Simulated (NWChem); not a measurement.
# C2H8OSi; SMILES C(O)C[SiH3]

```xyz
12

O      0.0501    -2.4142    -0.0776
C     -0.4794    -1.1204     0.0333
C      0.5819    -0.0289    -0.0154
Si    -0.0777     1.7412    -0.0133
H      0.6453    -2.5553     0.6661
H     -1.1744    -1.0053    -0.8146
H     -1.0903    -1.0074     0.9529
H      1.2017    -0.1674    -0.9181
H      1.2662    -0.1269     0.8479
H     -0.8780     2.0070     1.2230
H      1.0599     2.7092    -0.0587
H     -0.9575     1.9782    -1.1996
```
Atoms are numbered in this order, from 1.

Computed with NWChem. Structure relaxed at the PBE0/def2-SVP level. Total energies of different functionals are on different scales.

| level | energy (Ha) | highest occupied level (eV) | orbital gap (eV) | dipole (D) | relative time |
|---|---|---|---|---|---|
| PBE/def2-TZVP | -445.4482 | -6.29 | 6.03 | 1.35 | 1 |
| B3LYP/def2-TZVP | -445.8297 | -7.67 | 7.93 | 1.41 | 1 |
| PBE0/def2-TZVP | -445.4952 | -7.91 | 8.45 | 1.41 | 1 |
| CAM-B3LYP/def2-TZVP | -445.7336 | -9.38 | 10.75 | 1.45 | 8 |
| TPSSh/def2-TZVP | -445.8298 | -7.02 | 7.31 | 1.38 | 1 |

Relative times are rough (shared machine, one core).
